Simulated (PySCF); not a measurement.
Gas-phase reaction: 4 GeH3 + GeHCl3 ⇌ 5 GeH2 + 3 HCl

Energies from PySCF (xtb for GFN2), thermal terms from the rigid-rotor harmonic-oscillator model, ideal gas at 1 bar. † marks an energy on the PBE0/def2-TZVP geometry and frequencies; other levels use their own. MP2 and CCSD(T) freeze the core. 6-31G* has spherical d functions here. Open shells (unrestricted): GeH3 (multiplicity 2); the rest are closed-shell singlets. GFN2 has no spin-polarisation term. Ge: all electrons, no relativistic terms. GeH3, GeH2: computed as isolated molecules; such fragments, hydroxides, amides, oligomers or adducts are transient or little studied in the gas. MP2 isn't extrapolated to the basis-set limit. CCSD(T) isn't extrapolated to the basis-set limit.

| level | ΔH°(298 K), kJ |
|---|---|
| CCSD(T)/def2-SVP† | 480 |
| CCSD(T)/def2-TZVPP† | … |
| GFN2-xTB | 56 |
| HF/6-31G* | 560 |
| MP2/def2-SVP† | 570 |
| PBE0/def2-QZVP† | … |
| PBE0/def2-TZVP | … |

Task: Some entries are withheld; supply them.

Result: 
- CCSD(T)/def2-TZVPP†, ΔH°(298 K), kJ: 495
- PBE0/def2-QZVP†, ΔH°(298 K), kJ: 517
- PBE0/def2-TZVP, ΔH°(298 K), kJ: 526
